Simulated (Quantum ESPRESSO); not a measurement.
## A series of runs on the (100) slab of GaN (cut from a parent of space group no. 216; 12 atoms in the cell)

```
GaN
1.0
    3.18693     0.00000     0.00000
    0.00000     3.18693     0.00000
    0.00000     0.00000    26.39420
Ga N
6 6
Cartesian
  0.00000   0.00000  10.38021
 -1.59346   1.59346   8.12669
  0.00000   0.00000  14.88720
 -1.59346   1.59346  12.63369
  0.00000   0.00000  19.39419
 -1.59346   1.59346  17.14071
  0.00000   1.59346   7.00001
  1.59346   0.00000   9.25349
  0.00000   1.59346  11.50700
  1.59346   0.00000  13.76051
  0.00000   1.59346  16.01399
  1.59346   0.00000  18.26751
```

Base run A: PBE, GBRV 1.5 ultrasoft (PBE) pseudopotentials (Quantum ESPRESSO), self-consistent single point.

Its settings: ecutwfc = 50 Ry; ecutrho = 250 Ry; occupations = smearing; smearing = fermi-dirac; degauss = 0.0073499 Ry; mixing_mode = local-TF; potentials = {Ga: ga_pbe_v1.4.uspp.F.UPF, N: n_pbe_v1.2.uspp.F.UPF}; K_POINTS = automatic 7 7 1 0 0 0; conv_thr = 1e-10 Ry; mixing_beta = 0.5.

The starting cell comes from a database of computed structures (which also holds hypothetical and non-ambient phases and stackings), without a prior relaxation at this level. The slab is cut from that crystal, and its faces are unrelaxed. Spin polarisation is off, though cut faces can carry moments; the slab shows no gap. The two faces of this cut differ, and no dipole correction was used. In the base run, forces exceed 1 eV/Å.

ΔF is the free energy per atom less that of run A. 

Run A gave: largest force (eV/Å) 1.788; TS (meV/atom) 13.1; k-points 16.

Runs:
- B: degauss, K_POINTS = 0.002205 Ry, automatic 7 7 1 0 0 0
- C: degauss, K_POINTS = 0.02205 Ry, automatic 7 7 1 0 0 0
- D: degauss, K_POINTS = 0.002205 Ry, automatic 8 8 1 0 0 0
- E: degauss, K_POINTS = 0.0073499 Ry, automatic 8 8 1 0 0 0
- F: degauss, K_POINTS = 0.02205 Ry, automatic 8 8 1 0 0 0
- G: degauss, K_POINTS = 0.002205 Ry, automatic 10 10 1 0 0 0
- H: degauss, K_POINTS = 0.0073499 Ry, automatic 10 10 1 0 0 0
- I: degauss, K_POINTS = 0.02205 Ry, automatic 10 10 1 0 0 0
- J: degauss, K_POINTS = 0.002205 Ry, automatic 12 12 1 0 0 0
- K: degauss, K_POINTS = 0.0073499 Ry, automatic 12 12 1 0 0 0
- L: degauss, K_POINTS = 0.02205 Ry, automatic 12 12 1 0 0 0

Q: What does run H change against A?

A: The free energy hardly moves (within 1 meV/atom) and the largest force goes from 1.788 to 1.813 eV/Å.

Q: What does run G change against A?

A: The free energy rises by 6.6 meV/atom and the largest force goes from 1.788 to 1.840 eV/Å.

| run | ΔF (meV/atom) | largest force (eV/Å) | TS (meV/atom) | k-points |
|---|---|---|---|---|
| A | 0.00 | 1.788 | 13.1 | 16 |
| B | 6.9 | 1.828 | 1.9 | 16 |
| C | -40.7 | 1.837 | 79.1 | 16 |
| D | 6.8 | 1.786 | 1.7 | 25 |
| E | -0.07 | 1.788 | 13.2 | 25 |
| F | -40.7 | 1.842 | 79.0 | 25 |
| G | 6.6 | 1.840 | 1.7 | 36 |
| H | -0.08 | 1.813 | 12.9 | 36 |
| I | -40.7 | 1.842 | 79.1 | 36 |
| J | 6.4 | 1.824 | 1.5 | 49 |
| K | -0.02 | 1.818 | 12.9 | 49 |
| L | -40.7 | 1.842 | 79.2 | 49 |
